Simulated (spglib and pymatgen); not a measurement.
An unreduced description of a crystal follows.

```cif
data_Hg4La2
_chemical_formula_sum 'Hg4 La2'
_space_group_name_H-M_alt 'P 1'
_space_group_IT_number 1
_cell_length_a 6.23808
_cell_length_b 5.15685
_cell_length_c 9.59687
_cell_angle_alpha 36.291
_cell_angle_beta 101.876
_cell_angle_gamma 114.415
loop_
_space_group_symop_operation_xyz
  'x, y, z'
loop_
_atom_site_label
_atom_site_type_symbol
_atom_site_fract_x
_atom_site_fract_y
_atom_site_fract_z
_atom_site_occupancy
Hg1 Hg 0.09436 0.15802 0.70099 1
Hg2 Hg 0.28161 0.53254 0.84707 1
Hg3 Hg 0.59436 0.15802 0.20099 1
Hg4 Hg 0.78161 0.53254 0.34707 1
La1 La 0.68798 0.34528 0.77403 1
La2 La 0.18798 0.34528 0.27403 1
```

Problem. Find the space group, the conventional cell and the occupied Wyckoff positions.

Solution. Trigonal, point group -3m, Pearson symbol hP3; the primitive cell holds 3 atoms. Sites, in one of the equivalent choices of origin:

Space group P-3m1 (No. 164); a = b = 5.1568 Å, c = 3.5101 Å, α = β = 90.00°, γ = 120.00°

| atom | site | symmetry | x | y | z |
|---|---|---|---|---|---|
| La | 1a | -3m. | 0.0000 | 0.0000 | 0.0000 |
| Hg | 2d | 3m. | 0.3333 | 0.6667 | 0.4794 |

The structure is the DFT-relaxed one (GGA, GGA+U or r2SCAN) of Materials Project entry mp-1062935. Analysis: spglib and pymatgen, 0.01 Å.
